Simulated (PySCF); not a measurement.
Gas-phase reaction: 2 CH2CHF + 4 HF ⇌ 3 F2 + 2 C2H5

Computed with PySCF (xtb for GFN2) and rigid-rotor harmonic-oscillator thermochemistry at 1 bar. S°(298 K) at PBE0/def2-TZVP differs from the NASA 1993 table for C2H5 (+9 J/mol/K); whether the harmonic model or the table's entry is off was not settled. † marks an energy on the PBE0/def2-TZVP geometry and frequencies; other levels use their own. CCSD(T) freezes the core. 6-31G* has spherical d functions here. Open shells (unrestricted): C2H5 (multiplicity 2); the rest are closed-shell singlets. GFN2 has no spin-polarisation term. B3LYP is the form with VWN-RPA correlation. CCSD(T) isn't extrapolated to the basis-set limit; its ΔH°(298 K) is 1518.5 kJ in def2-SVP and 1599.3 kJ in def2-TZVPP. The harmonic model lacks anharmonicity and excited electronic states, which grow with temperature; levels with a mode under 35 cm⁻¹ are left out. Internal rotation in C2H5 is treated as a harmonic vibration of one conformer, which makes the entropy rough.

ΔH° and ΔS° at 298 K: B3LYP/6-31G* 1332 kJ, -82 J/K; CCSD(T)/def2-SVP† 1519 kJ, -81 J/K; GFN2-xTB 1222 kJ, -73 J/K; HF/6-31G* 1441 kJ, -85 J/K; HF/def2-TZVP† 1607 kJ, -81 J/K.

Problem. With the heat capacities included, give log10 K (1 bar) at 500, 1200, 1400, 1600, 2500 K from B3LYP/6-31G*, CCSD(T)/def2-SVP†, GFN2-xTB, HF/6-31G*, HF/def2-TZVP†.

Solution. 
| T (K) | B3LYP/6-31G* | CCSD(T)/def2-SVP† | GFN2-xTB | HF/6-31G* | HF/def2-TZVP† |
|---|---|---|---|---|---|
| 500 | -143.5 | -162.9 | -131.6 | -155.0 | -172.2 |
| 1200 | -62.5 | -70.5 | -57.1 | -67.4 | -74.4 |
| 1400 | -54.2 | -61.1 | -49.5 | -58.4 | -64.4 |
| 1600 | -48.0 | -54.0 | -43.8 | -51.7 | -56.9 |
| 2500 | -32.2 | -35.9 | -29.2 | -34.6 | -37.8 |
